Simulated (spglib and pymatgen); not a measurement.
Space group Pmmn, origin choice 1 (No. 59); a = 3.7973 Å, b = 14.5993 Å, c = 6.3312 Å, α = 90.00°, β = 90.00°, γ = 90.00°

| atom | site | symmetry | x | y | z |
|---|---|---|---|---|---|
| Ba | 2b | mm2 | 0.0000 | 0.5000 | 0.2877 |
| Ti | 4e | m.. | 0.0000 | 0.1220 | 0.2539 |
| Ti | 4e | m.. | 0.5000 | 0.2878 | 0.1934 |
| O | 2a | mm2 | 0.0000 | 0.0000 | 0.3392 |
| O | 4e | m.. | 0.0000 | 0.1543 | 0.5619 |
| O | 4e | m.. | 0.5000 | 0.4009 | 0.0425 |
| O | 4e | m.. | 0.0000 | 0.2604 | 0.1507 |
| O | 4e | m.. | 0.5000 | 0.1509 | 0.2593 |

Primitive lattice vectors (Å):
```
 3.7973   0.0000   0.0000
 0.0000  14.5993   0.0000
 0.0000   0.0000   6.3312
```

**Question.** Give the reciprocal lattice vectors (with 2π) and the volume of the Brillouin zone.

**Answer.** rows in 1/Å:
```
1.6547  0.0000  0.0000
0.0000  0.4304  0.0000
0.0000  0.0000  0.9924
```

Zone volume 0.7067 Å⁻³.

**Question.** Reduce the Γ-centred 10×4×6 Monkhorst–Pack mesh by symmetry and time reversal: how many points are left?

**Answer.** 72 of 240.

Coordinates from mp-3175 of the Materials Project (computed, not measured). Worked out with spglib and pymatgen to 0.01 Å.
